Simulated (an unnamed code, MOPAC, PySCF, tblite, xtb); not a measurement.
Potential energy surface of H2Cl, doublet: collinear H-Cl-H surface. Scanned: H-Cl distance and Cl-H distance.

Levels: GFN2-xTB, 300 K electronic temperature (tblite); UHF/def2-SVP (PySCF); FCI/cc-pVDZ = full CI/cc-pVDZ, frozen core run with the unnamed code; UHF/cc-pVDZ (unnamed code); MP2/cc-pVDZ = MP2 on UHF/cc-pVDZ, frozen core (unnamed code); CCSD/cc-pVDZ = unnamed code with CCSD on UHF/cc-pVDZ, frozen core; CCSD(T)/cc-pVDZ = CCSD(T) on UHF/cc-pVDZ, frozen core (unnamed code); CASSCF(9,6)/cc-pVDZ (unnamed code); MRCISD+Q/cc-pVDZ = FIC MRCISD+Q on CASSCF(9,6)/cc-pVDZ, frozen core run with the unnamed code; NEVPT2/cc-pVDZ = SC NEVPT2 on CASSCF(9,6)/cc-pVDZ, frozen core in the unnamed code; NEVPT4(SD)/cc-pVDZ = FIC NEVPT4(SD) on CASSCF(9,6)/cc-pVDZ, frozen core in the unnamed code; CCSDT/cc-pVDZ = CCSDT on UHF/cc-pVDZ, frozen core in the unnamed code; CCSDT(Q)/cc-pVDZ = CCSDT(Q) on UHF/cc-pVDZ, frozen core in the unnamed code; UKS-CAM-B3LYP/cc-pVDZ = unrestricted CAM-B3LYP/cc-pVDZ (unnamed code); UKS-B3LYP/cc-pVDZ = unrestricted B3LYP/cc-pVDZ run with the unnamed code; UKS-PBE/cc-pVDZ = unrestricted PBE/cc-pVDZ in the unnamed code; PM7, unrestricted, heats of formation (MOPAC); PM3, unrestricted, heats of formation (MOPAC); GFN1-xTB (xtb); UKS-B3LYP/6-31G* = unrestricted B3LYP/6-31G*, spherical d (PySCF); UKS-B3LYP/LANL2DZ = unrestricted B3LYP/LANL2DZ, with its core potentials past Ne in PySCF; UHF/STO-3G = PySCF with unrestricted Hartree-Fock/STO-3G; UHF/6-31G* = unrestricted Hartree-Fock/6-31G*, spherical d in PySCF.

Energies in eV at chosen points (x: H-Cl distance (Å); y: Cl-H distance (Å)), relative to x = 3.71, y = 1.27:

```csv
method,"(1.09, 1.27)","(1.76, 1.38)","(1.40, 2.40)","(1.09, 1.48)","(1.76, 1.74)","(2.10, 1.20)","(1.76, 1.38)"
GFN2-xTB,3.601,0.437,0.143,2.396,0.758,0.219,0.437
UHF,4.188,0.993,0.385,2.882,1.830,0.497,0.993
FCI/cc-pVDZ,3.902,0.704,0.272,2.655,1.475,0.474,0.704
UHF/cc-pVDZ,4.401,0.992,0.368,2.998,1.803,0.526,0.992
MP2/cc-pVDZ,3.984,0.799,0.301,2.717,1.842,0.478,0.799
CCSD/cc-pVDZ,3.927,0.729,0.281,2.673,1.537,0.476,0.729
CCSD(T)/cc-pVDZ,3.905,0.710,0.274,2.658,1.493,0.474,0.710
"CASSCF(9,6)/cc-pVDZ",4.508,0.911,0.268,3.099,1.564,0.575,0.911
MRCISD+Q/cc-pVDZ,3.924,0.723,0.275,2.676,1.495,0.482,0.723
NEVPT2/cc-pVDZ,4.009,0.747,0.278,2.725,1.504,0.490,0.747
NEVPT4(SD)/cc-pVDZ,3.926,0.720,0.275,2.675,1.491,0.481,0.720
CCSDT/cc-pVDZ,3.902,0.705,0.273,2.655,1.478,0.474,0.705
CCSDT(Q)/cc-pVDZ,3.902,0.704,0.272,2.655,1.475,0.474,0.704
UKS-CAM-B3LYP/cc-pVDZ,3.595,0.469,0.188,2.397,1.181,0.362,0.469
UKS-B3LYP/cc-pVDZ,3.535,0.418,0.174,2.368,1.052,0.372,0.418
UKS-PBE/cc-pVDZ,3.446,0.351,0.151,2.320,0.939,0.382,0.351
PM7,1.753,0.401,0.254,1.290,1.566,0.229,0.401
PM3,0.789,-0.251,0.098,0.383,0.824,-0.030,-0.251
GFN1-xTB,2.449,0.087,0.157,1.658,0.649,0.105,0.087
UKS-B3LYP/6-31G*,3.292,0.435,0.190,2.256,1.063,0.347,0.435
UKS-B3LYP/LANL2DZ,3.774,0.378,0.088,2.535,0.780,0.393,0.378
UHF/STO-3G,5.781,0.923,0.209,3.881,1.761,0.636,0.923
UHF/6-31G*,4.106,0.998,0.395,2.847,1.770,0.478,0.998
```
